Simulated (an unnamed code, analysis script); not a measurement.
## BaMn2As2: which texture of moments is lowest

Do the moments of BaMn2As2 prefer to cant? Several patterns are started on spinors.

Program: the unnamed code. Level of theory: PBEsol, PAW set soft_1 (files made for PBE). Results are calculated unless marked as measured.

The experiments to compare with:

“Short- and long-range magnetic order in LaMnAsO” (2015, arxiv:1512.07085) quotes from earlier work for BaMn2As2 (literature sample): moment (ordered moment per Mn at low temperature) 3.88 ± 0.04 μB [literature value in a comparison table; exact low temperature not stated].

### 1. Set-up

Symmetry: I4/mmm, No. 139, tetragonal system. The conventional cell has a = 4.264 Å, b = 4.264 Å, c = 13.381 Å, α = 90.00°, β = 90.00°, γ = 90.00°. Nearest to Ba lie 8 As at 3.54 Å. Nearest to Mn lie 4 As at 2.61 Å. Nearest to As lie 4 Mn at 2.61 Å and 4 Ba at 3.54 Å. Farther neighbours are not listed.

The cell comes from the Materials Project, a database of computed structures, and the real compound, where it exists, may take another one.

The cell of this run holds 10 atoms, 4 of them with a starting moment; values «a cell» refer to the cell of the run in question.

### 2. The collinear state

The work starts on two spin channels, which tell the size of the moments.

Contents of input.yaml:

```yaml
crystal:
  lattice:
    - [-4.263679509, 4.263679509, 0.0]
    - [4.263679509, 4.263679509, 0.0]
    - [2.1318397545, -2.1318397545, -6.6904855244]
  atoms:
    - { symbol: Ba, position: [0.0, 0.0, 0.0] }
    - { symbol: Ba, position: [0.5, 0.5, 0.0] }
    - { symbol: Mn, position: [0.0, 0.25, 0.5], spin: 3.5 }
    - { symbol: Mn, position: [0.5, 0.75, 0.5], spin: 3.5 }
    - { symbol: Mn, position: [0.5, 0.25, 0.5], spin: 3.5 }
    - { symbol: Mn, position: [0.0, 0.75, 0.5], spin: 3.5 }
    - { symbol: As, position: [0.36192328, 0.0, 0.72384656] }
    - { symbol: As, position: [0.86192328, 0.5, 0.72384656] }
    - { symbol: As, position: [0.63807672, 0.0, 0.27615344] }
    - { symbol: As, position: [0.13807672, 0.5, 0.27615344] }
magnetization:
  spin_polarized: true
kpoints:
  mp_grid: { grid: [4, 4, 4] }
hamiltonian:
  xc: pbesol
  pseudopotentials: { kind: paw, paw: { folder: soft_1 }, xc_functional: pbe }
scf:
  occupations: { method: fermi_dirac, width: 0.05 }
  max_iter: 120
  convergence: { dr2_threshold: 1.0e-08 }
  lower_state_search: "off"
output:
  write_density: true
  write_potential: true
  elf: true
  volumetric_format: npy
```

The run is started by

```sh
$ dft run input.yaml --threads 2 --pin off --max-ram 5632MiB --backend cpu --events-out ev --progress --plain --runs-dir out
```

Numbers of over 12 decimals in the logs are rounded to 6 here.

Output:

```text
Engine: dft, aarch64-unknown-linux-gnu
Pseudopotentials: kind: paw
Pseudopotential: Ba, paw, valence charge 10, recommended cutoff 420 eV (normal), soft_1/Ba.paw
Pseudopotential: Mn, paw, valence charge 15, recommended cutoff 420 eV (normal), soft_1/Mn.paw
Pseudopotential: As, paw, valence charge 15, recommended cutoff 420 eV (normal), soft_1/As.paw
Functional definition: PBEsol
  exchange = pbesol_x
  correlation = pbesol_c
Crystal: 10 atoms, lattice volume = 243.252 Å³
Basis set: ecut = 420 eV, 4769 PW (Γ)
Bands: 93, of which v1, the nominal top of the filled ones, is band 70 counted from 1 (69 counted from 0)
Symmetry: 16 space group operations
Space group: I4/mmm (ITA 139), of the structure as read, at distance tolerance 6.2e-5 Å
Magnetic group: BNS 139.531 (UNI 1191), of the structure as read, at distance tolerance 6.2e-5 Å
k-points: 21 of 64
Non-local potential: Ba, projectors of the file, l = 0: 3, l = 1: 2, l = 2: 2, l = 3: 2
Non-local potential: Mn, projectors of the file, l = 0: 3, l = 1: 2, l = 2: 3, l = 3: 1
Non-local potential: As, projectors of the file, l = 0: 2, l = 1: 2, l = 2: 3, l = 3: 1
PAW form: soft (Blöchl's): semilocal exchange-correlation on the pseudo side does not see the compensation charge
PAW frozen core: Ba, regenerated for the run's functional, and the local potential with it (the file was generated under x = pbe(κ = 0.804, μ = 0.219515), c = pbe(β = 0.066725))
PAW frozen core: Mn, regenerated for the run's functional, and the local potential with it (the file was generated under x = pbe(κ = 0.804, μ = 0.219515), c = pbe(β = 0.066725))
PAW frozen core: As, regenerated for the run's functional, and the local potential with it (the file was generated under x = pbe(κ = 0.804, μ = 0.219515), c = pbe(β = 0.066725))
PAW one-centre angular grid: Ba, 194 points (default); XC on 64 Gauss nodes
PAW one-centre angular grid: Mn, 590 points (default); XC on 64 Gauss nodes
PAW one-centre angular grid: As, 590 points (default); XC on 64 Gauss nodes
Initial density: superposition of atomic densities (chi_scale 0.1, normalization cell, long waves kept (reshape's long-wave potential 0.03 eV rms))
Starting moments: Σ|m| = 14 μB on 4 of 10 sites
Initial wavefunctions: pseudopotential atomic-orbital guess
Functional: x = pbesol(κ = 0.804, μ = 0.123457), c = pbesol(β = 0.046)
SCF iter   1: F=—  HF=-46460.087471 eV  |F-HF|=—  |Δ(HF+E_count)|=         —  Δρ=4.49e-2 (↑4.49e-2 ↓4.45e-2)  dr2=2.48e1  dr2_m=7.92e-2  M=12.577 μB ∫|m|=13.622 μB  β_m=0.30  ethr=3.10e-3  ⟨swp⟩=8.3  Hψ=16325  notcnv=0  defer=81
preconditioner: auto → Kerker (q_TF=auto, 2.488 Å⁻¹)  [metal: Δε(μ)=0.024 eV  Ē_g=7.954 eV  σ=0.050 eV  W_gap=0.12  n_scr=62 (ndim 8)  ℏωp=19.0 eV  f_vac=0.000  D(μ)=9.28/eV (n_scr^D=74)]
spin=Collinear: Kerker preconditioning applied to the charge; magnetization (m = ρ↑ − ρ↓) channel mixes plain (no charge-response kernel on spin).
SCF iter   2: F=—  HF=-46457.620599 eV  |F-HF|=—  |Δ(HF+E_count)|=    2.47e0  Δρ=2.04e-2 (↑1.39e-2 ↓2.04e-2)  dr2=3.99e0  dr2_m=1.66e-1  M=14.253 μB ∫|m|=15.064 μB  β_m=0.30  ethr=3.10e-3  ⟨swp⟩=3.0  Hψ=8222  notcnv=0  defer=408
Mixer restart at iter 2: flushing history
spin-set hold released at iteration 2 (the charge has settled, or the pull on large starting moments outlasts its swing): the magnetisation degrees of freedom join the quasi-Newton model from the next iteration; the mixer history was flushed
SCF iter   3: F=—  HF=-46457.017919 eV  |F-HF|=—  |Δ(HF+E_count)|=   6.03e-1  Δρ=1.54e-2 (↑1.54e-2 ↓1.17e-2)  dr2=1.91e0  dr2_m=1.68e-1  M=14.304 μB ∫|m|=15.132 μB  β_m=0.45  ethr=2.85e-3  ⟨swp⟩=2.3  Hψ=5043  notcnv=0  defer=395
SCF iter   4: F=—  HF=-46456.655280 eV  |F-HF|=—  |Δ(HF+E_count)|=   3.63e-1  Δρ=1.34e-2 (↑7.91e-3 ↓1.34e-2)  dr2=9.43e-1  dr2_m=1.66e-1  M=14.978 μB ∫|m|=15.736 μB  β_m=0.45  ethr=1.36e-3  ⟨swp⟩=2.5  Hψ=4695  notcnv=0  defer=395
SCF iter   5: F=—  HF=-46456.515890 eV  |F-HF|=—  |Δ(HF+E_count)|=   1.39e-1  Δρ=8.15e-3 (↑3.61e-3 ↓8.15e-3)  dr2=3.29e-1  dr2_m=6.15e-2  M=15.500 μB ∫|m|=16.229 μB  β_m=0.77  ethr=6.74e-4  ⟨swp⟩=3.2  Hψ=6135  notcnv=0  defer=392
SCF iter   6: F=—  HF=-46456.496389 eV  |F-HF|=—  |Δ(HF+E_count)|=   1.95e-2  Δρ=1.49e-3 (↑1.06e-3 ↓1.49e-3)  dr2=4.46e-2  dr2_m=2.11e-4  M=15.774 μB ∫|m|=16.493 μB  β_m=0.67  ethr=2.35e-4  ⟨swp⟩=3.2  Hψ=5760  notcnv=0  defer=386
SCF iter   7: F=—  HF=-46456.487420 eV  |F-HF|=—  |Δ(HF+E_count)|=   8.97e-3  Δρ=6.62e-4 (↑5.23e-4 ↓6.62e-4)  dr2=6.62e-3  dr2_m=3.66e-4  M=15.704 μB ∫|m|=16.440 μB  β_m=0.83  ethr=3.18e-5  ⟨swp⟩=2.1  Hψ=6315  notcnv=0  defer=384
SCF iter   8: F=—  HF=-46456.486538 eV  |F-HF|=—  |Δ(HF+E_count)|=   8.81e-4  Δρ=5.23e-4 (↑5.23e-4 ↓2.21e-4)  dr2=9.01e-4  dr2_m=2.36e-4  M=15.663 μB ∫|m|=16.407 μB  β_m=0.92  ethr=4.73e-6  ⟨swp⟩=2.0  Hψ=4783  notcnv=0  defer=384
SCF iter   9: F=—  HF=-46456.486717 eV  |F-HF|=—  |Δ(HF+E_count)|=   1.78e-4  Δρ=3.30e-4 (↑3.30e-4 ↓2.24e-4)  dr2=8.67e-4  dr2_m=7.73e-6  M=15.633 μB ∫|m|=16.380 μB  β_m=0.96  ethr=6.43e-7  ⟨swp⟩=2.0  Hψ=5037  notcnv=0  defer=384
SCF iter  10: F=—  HF=-46456.486624 eV  |F-HF|=—  |Δ(HF+E_count)|=   9.25e-5  Δρ=4.42e-5 (↑2.10e-5 ↓4.42e-5)  dr2=8.13e-6  dr2_m=1.24e-6  M=15.617 μB ∫|m|=16.366 μB  β_m=0.98  ethr=6.19e-7  ⟨swp⟩=2.0  Hψ=4116  notcnv=0  defer=384
SCF iter  11: F=—  HF=-46456.486521 eV  |F-HF|=—  |Δ(HF+E_count)|=   1.03e-4  Δρ=2.59e-5 (↑8.93e-6 ↓2.59e-5)  dr2=4.33e-6  dr2_m=2.31e-7  M=15.615 μB ∫|m|=16.364 μB  β_m=0.99  ethr=5.80e-9  ⟨swp⟩=2.0  Hψ=5216  notcnv=0  defer=384
SCF iter  12: F=—  HF=-46456.486521 eV  |F-HF|=—  |Δ(HF+E_count)|=   3.24e-7  Δρ=3.49e-6 (↑3.49e-6 ↓2.16e-6)  dr2=8.42e-8  dr2_m=8.83e-9  M=15.615 μB ∫|m|=16.364 μB  β_m=0.99  ethr=3.09e-9  ⟨swp⟩=2.0  Hψ=4247  notcnv=0  defer=384
SCF iter  13: F=-46456.486521 eV  HF=-46456.486521 eV  |F-HF|=5.78e-9  |Δ(HF+E_count)|=   4.36e-9  Δρ=7.58e-7 (↑6.14e-7 ↓7.58e-7)  dr2=6.86e-9  dr2_m=4.98e-11  M=15.615 μB ∫|m|=16.364 μB  ethr=7.14e-12  ⟨swp⟩=11.1  Hψ=17460  notcnv=0
SCF 1 converged in 13 iterations: F = -46456.486521 eV  dr2 = 6.86e-9
  greatest PAW one-centre occupation: 1.000 electrons in one spin orbital (limit 2), on the Mn atom at site 5 (counted from 0), in its partial waves of l = 0
SCF converged after 13 iterations
Magnetization: 15.6149 μB (77.8075 up, 62.1925 down)
Absolute magnetization: 16.3676 μB (∫|ρ↑−ρ↓|, with the PAW one-centre terms)
Spin contamination: 0.4725 ħ² per cell (⟨S²⟩ above its minimum at these occupations)
Per-site moments (μB) at R_I (Å): [(0.052042, 1.458589), (0.052042, 1.458589), (3.604847, 1.074693), (3.604847, 1.074693), (3.604847, 1.074693), (3.604847, 1.074693), (-0.060480, 1.074693), (-0.060480, 1.074693), (-0.060480, 1.074693), (-0.060480, 1.074693)]
Free energy (F): -46456.486521 eV
Harris-Foulkes:  -46456.486521 eV  (|F-HF|=5.78e-9)
Internal energy: -46456.400300 eV  (E = F + TS)
E sigma→0 (E₀):  -46456.443410 eV
Entropy (-TS):   -0.086220 eV (-8.622 meV/atom)
Fermi energy:    9.921034 eV
--- Per-component energies (eV) ---
  E_band       = -2264.416547
  E_kinetic    = 1959.945383
  E_local      = -22142.576412  (includes V_loc(G=0)·N_el)
  E_nonlocal   = 483.889670
  E_hartree    = 10242.119066
  E_xc         = -1095.466742
  E_vxc        = -1093.315010  (∫ρ·V_xc dr)
  E_paw        = -23310.606423  (= ΣΔE_a)
  E_vpaw       = -1956.587708  (= ΣTr[D̂ρ^β])
  E_aug_tail   = 0.000369  (compensation charges beyond the density's cutoff)
  E_ewald      = -12598.552409
  E_core_change = 4.847198  (= ΣΔE_core)
  E_smearing   = -0.086220  (= −TS)
  E_closure    = 0.000000  (closes the sum)
  Σ components = -46456.486521   (vs F -46456.486521, Δ=0.00e0)
--- Band table (eV; the first three rows and the last of 42) ---
  k-point 0 ↑: bands = [... 66 lower, 7.9216, 7.9252, 8.0068, 8.2352, 8.3325, 8.3345, 8.5610, 8.5621, ... 19 higher]
  k-point 1 ↑: bands = [... 66 lower, 7.9218, 7.9249, 8.1507, 8.1508, 8.2355, 8.2403, 8.6458, 8.6469, ... 19 higher]
  k-point 2 ↑: bands = [... 66 lower, 7.9247, 8.0067, 8.2357, 8.3327, 8.3344, 8.3941, 8.6569, 8.7375, ... 19 higher]
  k-point 20 ↓: bands = [... 66 lower, 10.7002, 10.7002, 10.7548, 10.7548, 10.9692, 10.9692, 11.1863, 11.1863, ... 19 higher]
```

Wall time 37 s (2 threads of Arm Neoverse V2, shared host); peak memory 0.99 GiB; 72 s of CPU time.

Reading the cycles: dr2 is the Hartree energy of the density residual (eV), the measure of convergence; HF is the Harris–Foulkes estimate of the energy, which meets the free energy F at convergence.

Spin moment in the atom's sphere by atom:

| atom | spin moment in the atom's sphere (μB) |
| --- | --- |
| Ba1 | 0.05 |
| Ba2 | 0.05 |
| Mn3 | 3.60 |
| Mn4 | 3.60 |
| Mn5 | 3.60 |
| Mn6 | 3.60 |
| As7 | -0.06 |
| As8 | -0.06 |
| As9 | -0.06 |
| As10 | -0.06 |

Tables count atoms from 1; parts of the log count from 0.

The run ends ferromagnetic, with a net moment of 15.6 μB a cell. Only this order was typed.

Spin density in the ac plane at fractional y = 0.000, with atoms of Ba and As within 0.2 Å of it.

Ten even steps from '_' (-3.06 × 1e-2 e/Å³) to '@' (2.03 × 1e-2 e/Å³), each cell a mean:
```
********##################********
**********############************
************######************++++
++++++++++**####**++++++++++++++++
++++++====**##**======++++++++++++
++++==----**##==::--++++++++++++++
**++--....----..::==******++++++**
##**==..______::==**####**++++**##
@@##++--....::++##%%%%##++++++##%%
@@%%**==----++%%@@@@%%++====++##@@
@@%%**++==++##@@@@##++--..::==##@@
%%##**++++**%%%%**==::____..--++##
##**++++++**##**==::........::==**
**++++++++**++==::::==**==::--==++
++++++++++++++==--==####==--==++++
++++++++++++++++++**##**++++++++++
++++++++**********######********++
****************########**********
**********################********
********####################******
```
Columns run along a (6.0 Å), rows up along c (7.3 Å). Atoms in or near the plane, at fractional coordinates: Ba at (0.00, 0.00), As at (0.36, 0.72), As at (0.64, 0.28).

Valence density in the ac plane at fractional y = 0.000, with atoms of Ba and As within 0.2 Å of it. It is the smooth field of the valence electrons, not physical close to the nuclei.

Ten steps, logarithmic in the rise over the least value, from '_' (0 e/Å³) to '@' (35 e/Å³), each cell a mean:
```
::--::..__________________..::--::
--::..____________________..::----
::..______..........______....::::
________..::====::..__________....
______..::**@@##==..______________
______..==%%@@##--..______________
____....==##**--....______________
____....::::::....________________
______..........__________________
__________________________________
______________________......______
__________________............____
________________....--++==::..____
________________..--##@@**--..____
______________..::++@@@@++::..____
______________..::++##**::..______
..::....______....::--::..______..
----::..________......________..::
::----::____________________..::--
..::--..____________________::--::
```
Columns run along a (6.0 Å), rows up along c (7.3 Å). Atoms in or near the plane, at fractional coordinates: Ba at (0.00, 0.00), As at (0.36, 0.72), As at (0.64, 0.28).

ELF in the ac plane at fractional y = 0.000, with atoms of Ba and As within 0.2 Å of it. It is the smooth field of the valence electrons, not physical close to the nuclei.

Values, 11 rows by 16 columns, each cell a mean:
```
0.40 0.76 0.69 0.27 0.15 0.32 0.44 0.47 0.46 0.39 0.20 0.10 0.44 0.83 0.73 0.31
0.65 0.39 0.18 0.35 0.61 0.69 0.66 0.67 0.71 0.67 0.37 0.11 0.29 0.66 0.79 0.77
0.10 0.21 0.50 0.67 0.56 0.27 0.17 0.38 0.65 0.66 0.42 0.13 0.07 0.12 0.16 0.13
0.27 0.47 0.64 0.63 0.39 0.20 0.31 0.56 0.64 0.52 0.32 0.18 0.12 0.10 0.11 0.16
0.30 0.42 0.56 0.59 0.56 0.55 0.57 0.52 0.40 0.30 0.25 0.24 0.23 0.23 0.23 0.24
0.26 0.28 0.35 0.39 0.40 0.37 0.31 0.28 0.29 0.35 0.43 0.47 0.47 0.45 0.36 0.29
0.26 0.21 0.19 0.19 0.20 0.23 0.29 0.41 0.55 0.60 0.53 0.50 0.58 0.62 0.54 0.37
0.15 0.09 0.07 0.08 0.12 0.25 0.47 0.64 0.61 0.32 0.13 0.20 0.54 0.66 0.56 0.31
0.23 0.33 0.31 0.17 0.08 0.23 0.58 0.69 0.58 0.34 0.33 0.55 0.67 0.53 0.23 0.13
0.79 0.82 0.83 0.62 0.18 0.17 0.51 0.68 0.70 0.69 0.68 0.59 0.34 0.18 0.43 0.72
0.10 0.36 0.84 0.67 0.18 0.10 0.22 0.30 0.33 0.31 0.25 0.13 0.19 0.64 0.80 0.35
```
Columns run along a (6.0 Å), rows up along c (7.3 Å). Atoms in or near the plane, at fractional coordinates: Ba at (0.00, 0.00), As at (0.36, 0.72), As at (0.64, 0.28).

### 3. The same state on a denser mesh

Levels at the Fermi energy are partly filled, so moments and energy differences can hang on the k-mesh, and the state is solved again on a denser one.

input.yaml, the sections that differ from step 2:

```yaml
crystal:
  lattice:
    - [-4.263679509, 4.263679509, 0.0]
    - [4.263679509, 4.263679509, 0.0]
    - [2.1318397545, -2.1318397545, -6.6904855244]
  atoms:
    - { symbol: Ba, position: [0.0, 0.0, 0.0] }
    - { symbol: Ba, position: [0.5, 0.5, 0.0] }
    - { symbol: Mn, position: [0.0, 0.25, 0.5], spin: 3.6 }
    - { symbol: Mn, position: [0.5, 0.75, 0.5], spin: 3.6 }
    - { symbol: Mn, position: [0.5, 0.25, 0.5], spin: 3.6 }
    - { symbol: Mn, position: [0.0, 0.75, 0.5], spin: 3.6 }
    - { symbol: As, position: [0.36192328, 0.0, 0.72384656] }
    - { symbol: As, position: [0.86192328, 0.5, 0.72384656] }
    - { symbol: As, position: [0.63807672, 0.0, 0.27615344] }
    - { symbol: As, position: [0.13807672, 0.5, 0.27615344] }
kpoints:
  mp_grid: { grid: [7, 7, 7] }
basis:
  ecutwfc: 420.0
checkpoint:
  read: start
  write: ck
  compress: false
  write_wavefunctions: false
  write_every: 100000
# magnetization, hamiltonian, scf: as in step 2
# output: removed
```

The run is started by

```sh
$ dft run input.yaml --threads 4 --pin off --max-ram 11264MiB --backend cpu --events-out ev --progress --plain --runs-dir out
```

Output:

```text
[...]
Per-site moments (μB) at R_I (Å): [(0.051829, 1.458589), (0.051829, 1.458589), (3.602030, 1.074693), (3.602030, 1.074693), (3.602030, 1.074693), (3.602030, 1.074693), (-0.062660, 1.074693), (-0.062660, 1.074693), (-0.062660, 1.074693), (-0.062660, 1.074693)]
Free energy (F): -46456.492509 eV
[...]
Internal energy: -46456.416581 eV  (E = F + TS)
E sigma→0 (E₀):  -46456.454545 eV
Entropy (-TS):   -0.075929 eV (-7.593 meV/atom)
Fermi energy:    9.923077 eV
[...]
[key lines of the parts left out:]
SCF converged after 8 iterations
Magnetization: 15.5759 μB (77.7879 up, 62.2121 down)
```

The job ended after 35 s (4 threads; peak memory 2 GiB).

Spin moment in the atom's sphere by atom:

| atom | spin moment in the atom's sphere (μB) |
| --- | --- |
| Ba1 | 0.05 |
| Ba2 | 0.05 |
| Mn3 | 3.60 |
| Mn4 | 3.60 |
| Mn5 | 3.60 |
| Mn6 | 3.60 |
| As7 | -0.06 |
| As8 | -0.06 |
| As9 | -0.06 |
| As10 | -0.06 |

The run ends ferromagnetic, with a net moment of 15.6 μB a cell, against 15.6 μB on the first mesh.

Signs and angles in the names of the patterns follow the order of the magnetic atoms in the input, which need not be their order in space.

In the spinor runs that follow the search for lower states is off.

(Continued in part 2 of 2.)

[Logs and program files are shortened in this print: banners, set-up blocks, solver, clock and traceback lines can be left out without a mark of their own.]

[Logs are printed without paths, hosts, clocks, repeated set-up lines and the standing remarks that a program may print on its own settings, such as how far it seeks lower states.]

[Hosts, paths, dates, database ids (printed as entryN), source tags and the programs' standing remarks are cut or masked in the printed files.]
